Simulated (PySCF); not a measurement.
PySCF input file for CH5AlAsF, SMILES [CH3][Al]([F])[AsH2], PBE/def2-TZVP. Geometry optimised at B3LYP-D3(BJ)/def2-SVP. The structure was generated by enumeration; whether it is a known compound was not checked.

```python
import numpy as np
from pyscf import gto, scf, dft, lo
from pyscf.data import radii
from pyscf.prop.polarizability import rks as pol

mol = gto.M(
    atom='''
    Al   -0.94811436    0.27866031    0.26695133
    As    1.29193415   -0.45235155   -0.35381000
    H     1.75719051   -0.30988797    1.09701673
    H     1.67965818    0.98848064   -0.70143529
    F    -1.61666165   -0.48716825    1.59875291
    C    -2.05427196    1.57790400   -0.67208557
    H    -3.05240469    1.15977972   -0.88761978
    H    -1.60642055    1.91499697   -1.62045148
    H    -2.21077684    2.46873809   -0.03841001
    ''',
    basis='def2-TZVP',
    charge=0,
    spin=0,
    max_memory=1600,
    verbose=4,
)
mf = dft.RKS(mol, xc='pbe').density_fit(auxbasis='def2-universal-jkfit')
mf.grids.level = 3
mf.conv_tol = 1e-10
mf.max_cycle = 100
mf.kernel()
mf.analyze()

# [left out here: the lines that compute and print the populations, bond orders and multipoles]
```

Program output:

```
PySCF version 2.14.0

[INPUT] verbose = 4
[INPUT] num. atoms = 9
[INPUT] num. electrons = 66
[INPUT] charge = 0
[INPUT] spin (= nelec alpha-beta = 2S) = 0
[INPUT] symmetry False subgroup None
[INPUT] Mole.unit = angstrom
[INPUT] Symbol           X                Y                Z      unit          X                Y                Z       unit  Magmom
[INPUT]  1 Al    -0.948114360000   0.278660310000   0.266951330000 AA   -1.791676475167   0.526591667686   0.504464902288 Bohr   0.0
[INPUT]  2 As     1.291934150000  -0.452351550000  -0.353810000000 AA    2.441401714473  -0.854820541522  -0.668604000132 Bohr   0.0
[INPUT]  3 H      1.757190510000  -0.309887970000   1.097016730000 AA    3.320608812585  -0.585603392597   2.073061173766 Bohr   0.0
[INPUT]  4 H      1.679658180000   0.988480640000  -0.701435290000 AA    3.174093943085   1.867957689035  -1.325520592205 Bohr   0.0
[INPUT]  5 F     -1.616661650000  -0.487168250000   1.598752910000 AA   -3.055047754587  -0.920614569084   3.021205140751 Bohr   0.0
[INPUT]  6 C     -2.054271960000   1.577904000000  -0.672085570000 AA   -3.882011389773   2.981806410856  -1.270057659572 Bohr   0.0
[INPUT]  7 H     -3.052404690000   1.159779720000  -0.887619780000 AA   -5.768208885438   2.191666035625  -1.677358286947 Bohr   0.0
[INPUT]  8 H     -1.606420550000   1.914996970000  -1.620451480000 AA   -3.035694880373   3.618819802672  -3.062209495346 Bohr   0.0
[INPUT]  9 H     -2.210776840000   2.468738090000  -0.038410010000 AA   -4.177762750131   4.665238863382  -0.072584399342 Bohr   0.0

nuclear repulsion = 298.19423542519
number of shells = 71
number of NR pGTOs = 298
number of NR cGTOs = 177
basis = def2-TZVP
ecp = {}


[settings echo left out]
init E= -2617.98153424667
  HOMO = -0.276532124945387  LUMO = -0.0825219011805225  gap/eV = 5.27929
cycle= 1 E= -2618.65347924674  delta_E= -0.672  |g|= 0.947  |ddm|= 2.45
  HOMO = -0.14481199992504  LUMO = -0.0404479230773358  gap/eV = 2.83989
cycle= 2 E= -2618.05028231891  delta_E= 0.603  |g|= 2.06  |ddm|= 1.68
  HOMO = -0.206879277640829  LUMO = -0.0559775343690323  gap/eV = 4.10625
cycle= 3 E= -2618.774195573  delta_E= -0.724  |g|= 0.38  |ddm|= 1.28
  HOMO = -0.226378836618143  LUMO = -0.0584149069875226  gap/eV = 4.57053
cycle= 4 E= -2618.79770607724  delta_E= -0.0235  |g|= 0.105  |ddm|= 0.276
  HOMO = -0.227729163218392  LUMO = -0.0595116432053778  gap/eV = 4.57743
cycle= 5 E= -2618.79983778539  delta_E= -0.00213  |g|= 0.0455  |ddm|= 0.11
  HOMO = -0.226777788925341  LUMO = -0.0599565917472295  gap/eV = 4.53944
cycle= 6 E= -2618.80035092406  delta_E= -0.000513  |g|= 0.011  |ddm|= 0.0445
  HOMO = -0.226933238052948  LUMO = -0.0593596259737052  gap/eV = 4.55991
cycle= 7 E= -2618.80037657976  delta_E= -2.57e-05  |g|= 0.00477  |ddm|= 0.0129
  HOMO = -0.226637697145568  LUMO = -0.0594392188329536  gap/eV = 4.54970
cycle= 8 E= -2618.80038241236  delta_E= -5.83e-06  |g|= 0.000562  |ddm|= 0.00477
  HOMO = -0.226718008832697  LUMO = -0.0594849947702729  gap/eV = 4.55064
cycle= 9 E= -2618.80038247357  delta_E= -6.12e-08  |g|= 0.000143  |ddm|= 0.000717
  HOMO = -0.22670992114423  LUMO = -0.0594773854167034  gap/eV = 4.55063
cycle= 10 E= -2618.80038247864  delta_E= -5.07e-09  |g|= 4.23e-05  |ddm|= 0.000175
  HOMO = -0.226710063853886  LUMO = -0.0594782518636066  gap/eV = 4.55061
cycle= 11 E= -2618.80038247919  delta_E= -5.53e-10  |g|= 1.21e-05  |ddm|= 5e-05
  HOMO = -0.22670964623992  LUMO = -0.0594778537859604  gap/eV = 4.55061
cycle= 12 E= -2618.80038247925  delta_E= -5.68e-11  |g|= 2.62e-06  |ddm|= 1.41e-05
  HOMO = -0.226709339699147  LUMO = -0.0594777428429163  gap/eV = 4.55060
Extra cycle  E= -2618.80038247925  delta_E= 1.36e-12  |g|= 3.44e-06  |ddm|= 5.95e-06
converged SCF energy = -2618.80038247925
**** SCF Summaries ****
Total Energy =                       -2618.800382479249947
Nuclear Repulsion Energy =             298.194235425189902
One-electron Energy =                -4240.696299178739537
Two-electron Energy =                 1323.701681274299290
Two-electron Coulomb Energy =         1442.558892152472481
DFT Exchange-Correlation Energy =     -118.857210878173092
HOMO-LUMO gap [eV] =                     4.550603536795904
**** MO energy ****
MO #1   energy= -424.111551758942  occ= 2
MO #2   energy= -55.38315794803    occ= 2
MO #3   energy= -53.190028314376   occ= 2
MO #4   energy= -47.5720704593762  occ= 2
MO #5   energy= -47.5714171967397  occ= 2
MO #6   energy= -47.5707454710659  occ= 2
MO #7   energy= -24.2109528112297  occ= 2
MO #8   energy= -9.87215172511452  occ= 2
MO #9   energy= -6.72194396867464  occ= 2
MO #10  energy= -4.82614184036194  occ= 2
MO #11  energy= -4.82395692630087  occ= 2
MO #12  energy= -4.8218031804787   occ= 2
MO #13  energy= -3.94240735017466  occ= 2
MO #14  energy= -2.55008317100045  occ= 2
MO #15  energy= -2.54291938898009  occ= 2
MO #16  energy= -2.54023499338321  occ= 2
MO #17  energy= -1.49943418318601  occ= 2
MO #18  energy= -1.49873253309572  occ= 2
[...]
 ** Mulliken pop  **
pop of  0 Al 1s           1.99997
pop of  0 Al 2s           1.99940
pop of  0 Al 3s           0.86820
pop of  0 Al 4s           0.00577
pop of  0 Al 5s           0.00022
pop of  0 Al 2px          1.99973
pop of  0 Al 2py          1.99971
pop of  0 Al 2pz          1.99973
pop of  0 Al 3px          0.49327
pop of  0 Al 3py          0.34727
pop of  0 Al 3pz          0.30482
pop of  0 Al 4px          0.00907
pop of  0 Al 4py          0.00606
pop of  0 Al 4pz          0.00820
pop of  0 Al 5px          0.00076
pop of  0 Al 5py          0.00045
pop of  0 Al 5pz          0.00051
pop of  0 Al 6px          0.00025
pop of  0 Al 6py          0.00026
pop of  0 Al 6pz          0.00039
pop of  0 Al 3dxy         0.00547
pop of  0 Al 3dyz         0.00472
pop of  0 Al 3dz^2        0.00770
pop of  0 Al 3dxz         0.00585
pop of  0 Al 3dx2-y2      0.00590
pop of  0 Al 4dxy         0.00126
pop of  0 Al 4dyz         0.00129
pop of  0 Al 4dz^2        0.00135
pop of  0 Al 4dxz         0.00168
pop of  0 Al 4dx2-y2      0.00097
pop of  0 Al 4f-3         0.00053
pop of  0 Al 4f-2         0.00075
pop of  0 Al 4f-1         0.00025
pop of  0 Al 4f+0         0.00059
pop of  0 Al 4f+1         0.00045
pop of  0 Al 4f+2         0.00095
pop of  0 Al 4f+3         0.00045
pop of  1 As 1s           1.99997
pop of  1 As 2s           1.99963
pop of  1 As 3s           1.99873
pop of  1 As 4s           1.63302
pop of  1 As 5s           0.00147
pop of  1 As 6s           0.00149
pop of  1 As 2px          1.99997
pop of  1 As 2py          1.99997
pop of  1 As 2pz          1.99997
pop of  1 As 3px          1.99977
pop of  1 As 3py          1.99977
pop of  1 As 3pz          1.99976
pop of  1 As 4px          1.23657
pop of  1 As 4py          1.20603
pop of  1 As 4pz          1.08940
pop of  1 As 5px          0.00481
pop of  1 As 5py          0.00438
pop of  1 As 5pz          0.00621
pop of  1 As 6px          0.00121
pop of  1 As 6py          0.00143
pop of  1 As 6pz          0.00197
pop of  1 As 3dxy         1.99951
pop of  1 As 3dyz         1.99952
pop of  1 As 3dz^2        1.99941
pop of  1 As 3dxz         1.99948
pop of  1 As 3dx2-y2      1.99947
pop of  1 As 4dxy         0.00379
pop of  1 As 4dyz         0.00349
pop of  1 As 4dz^2        0.00608
pop of  1 As 4dxz         0.00213
pop of  1 As 4dx2-y2      0.00644
pop of  1 As 5dxy         0.00063
pop of  1 As 5dyz         0.00036
pop of  1 As 5dz^2        0.00034
pop of  1 As 5dxz         0.00066
pop of  1 As 5dx2-y2      0.00031
pop of  1 As 6dxy         0.00003
pop of  1 As 6dyz         0.00001
pop of  1 As 6dz^2        0.00003
pop of  1 As 6dxz         0.00003
pop of  1 As 6dx2-y2      0.00003
pop of  1 As 4f-3         0.00004
pop of  1 As 4f-2         0.00006
pop of  1 As 4f-1         0.00005
pop of  1 As 4f+0         0.00021
pop of  1 As 4f+1         0.00025
pop of  1 As 4f+2         0.00023
pop of  1 As 4f+3         0.00023
pop of  2 H 1s            0.96201
pop of  2 H 2s            0.00392
pop of  2 H 3s            0.00080
pop of  2 H 2px           0.00055
pop of  2 H 2py           0.00029
pop of  2 H 2pz           0.00243
pop of  3 H 1s            0.97122
pop of  3 H 2s            0.00342
pop of  3 H 3s            0.00081
pop of  3 H 2px           0.00051
pop of  3 H 2py           0.00249
pop of  3 H 2pz           0.00030
pop of  4 F 1s            1.99995
pop of  4 F 2s            1.84038
pop of  4 F 3s            0.00101
pop of  4 F 4s            0.00027
pop of  4 F 5s            0.00004
pop of  4 F 2px           1.90357
pop of  4 F 2py           1.88902
pop of  4 F 2pz           1.86717
pop of  4 F 3px           0.00242
pop of  4 F 3py           0.00163
pop of  4 F 3pz           0.00126
pop of  4 F 4px           0.00017
pop of  4 F 4py           0.00020
pop of  4 F 4pz           0.00043
pop of  4 F 3dxy          0.00068
pop of  4 F 3dyz          0.00167
pop of  4 F 3dz^2         0.00164
pop of  4 F 3dxz          0.00147
pop of  4 F 3dx2-y2       0.00045
pop of  4 F 4dxy          0.00013
pop of  4 F 4dyz          0.00032
pop of  4 F 4dz^2         0.00030
pop of  4 F 4dxz          0.00028
pop of  4 F 4dx2-y2       0.00007
pop of  4 F 4f-3          0.00001
pop of  4 F 4f-2          0.00003
pop of  4 F 4f-1          0.00003
pop of  4 F 4f+0          0.00002
pop of  4 F 4f+1          0.00003
pop of  4 F 4f+2          0.00002
pop of  4 F 4f+3          0.00001
pop of  5 C 1s            1.99985
pop of  5 C 2s            1.09541
pop of  5 C 3s            0.00134
pop of  5 C 4s            0.00314
pop of  5 C 5s            0.00032
pop of  5 C 2px           1.18743
pop of  5 C 2py           1.20380
pop of  5 C 2pz           1.15956
pop of  5 C 3px           0.00221
pop of  5 C 3py           0.00154
pop of  5 C 3pz           0.00100
pop of  5 C 4px           0.00022
pop of  5 C 4py           0.00017
pop of  5 C 4pz           0.00021
pop of  5 C 3dxy          0.00056
pop of  5 C 3dyz          0.00062
pop of  5 C 3dz^2         0.00048
pop of  5 C 3dxz          0.00061
pop of  5 C 3dx2-y2       0.00026
pop of  5 C 4dxy          0.00016
pop of  5 C 4dyz          0.00026
pop of  5 C 4dz^2         0.00025
pop of  5 C 4dxz          0.00017
pop of  5 C 4dx2-y2       0.00039
pop of  5 C 4f-3          0.00033
pop of  5 C 4f-2          0.00049
pop of  5 C 4f-1          0.00025
pop of  5 C 4f+0          0.00013
pop of  5 C 4f+1          0.00031
pop of  5 C 4f+2          0.00032
pop of  5 C 4f+3          0.00006
pop of  6 H 1s            0.85281
pop of  6 H 2s            0.00366
pop of  6 H 3s            0.00226
pop of  6 H 2px           0.00046
pop of  6 H 2py           0.00022
pop of  6 H 2pz           0.00008
pop of  7 H 1s            0.85758
pop of  7 H 2s            0.00328
pop of  7 H 3s            0.00223
pop of  7 H 2px           0.00019
pop of  7 H 2py           0.00015
pop of  7 H 2pz           0.00040
pop of  8 H 1s            0.85241
pop of  8 H 2s            0.00343
pop of  8 H 3s            0.00222
pop of  8 H 2px           0.00014
pop of  8 H 2py           0.00040
pop of  8 H 2pz           0.00024
 [note: PySCF takes these on meta-Lowdin orbitals]
 ** Mulliken atomic charges  **
charge of    0Al =      0.91581
charge of    1As =     -0.20837
charge of    2H =      0.03000
charge of    3H =      0.02125
charge of    4F =     -0.51467
charge of    5C =     -0.66184
charge of    6H =      0.14051
charge of    7H =      0.13616
charge of    8H =      0.14117
Dipole moment(X, Y, Z, Debye):  0.03146,  1.29030, -1.18618
Mulliken charges [ 0.5594 -0.2573  0.075   0.0654 -0.3165 -0.5577  0.1452  0.1438  0.1425] spin [0. 0. 0. 0. 0. 0. 0. 0. 0.]
lowdin charges [-0.1015  0.152   0.0204  0.0158 -0.0206 -0.4994  0.1458  0.1403  0.1471] spin [0. 0. 0. 0. 0. 0. 0. 0. 0.]
meta_lowdin charges [ 0.9158 -0.2084  0.03    0.0212 -0.5147 -0.6618  0.1405  0.1362  0.1412] spin [0. 0. 0. 0. 0. 0. 0. 0. 0.]
IAO charges [ 1.0393 -0.1737  0.0075 -0.0019 -0.5476 -0.8256  0.1687  0.1644  0.1689] spin [0. 0. 0. 0. 0. 0. 0. 0. 0.]
bond order Al1-As2: Mayer 1.066, Wiberg (Lowdin) 1.445
bond order Al1-H3: Mayer 0.033, Wiberg (Lowdin) 0.120
bond order As2-H3: Mayer 0.932, Wiberg (Lowdin) 0.938
bond order Al1-H4: Mayer 0.034, Wiberg (Lowdin) 0.121
bond order As2-H4: Mayer 0.931, Wiberg (Lowdin) 0.937
bond order Al1-F5: Mayer 1.121, Wiberg (Lowdin) 1.703
bond order Al1-C6: Mayer 0.982, Wiberg (Lowdin) 1.210
bond order Al1-H7: Mayer 0.023, Wiberg (Lowdin) 0.116
bond order C6-H7: Mayer 0.938, Wiberg (Lowdin) 0.882
bond order Al1-H8: Mayer 0.017, Wiberg (Lowdin) 0.112
bond order C6-H8: Mayer 0.941, Wiberg (Lowdin) 0.889
bond order Al1-H9: Mayer 0.030, Wiberg (Lowdin) 0.120
bond order C6-H9: Mayer 0.936, Wiberg (Lowdin) 0.879
dipole / D [ 0.0315  1.2903 -1.1862] traceless quadrupole (Buckingham) / D A [[-1.2899  0.0716  6.1704]
 [ 0.0716  2.9061  2.6441]
 [ 6.1704  2.6441 -1.6162]]
ESP charges [ 0.8063 -0.215   0.0288  0.0098 -0.4056 -0.7011  0.1773  0.1419  0.1576]
Isotropic polarizability 73.1713588132
Polarizability anisotropy 22.145401271
```

The run converged.
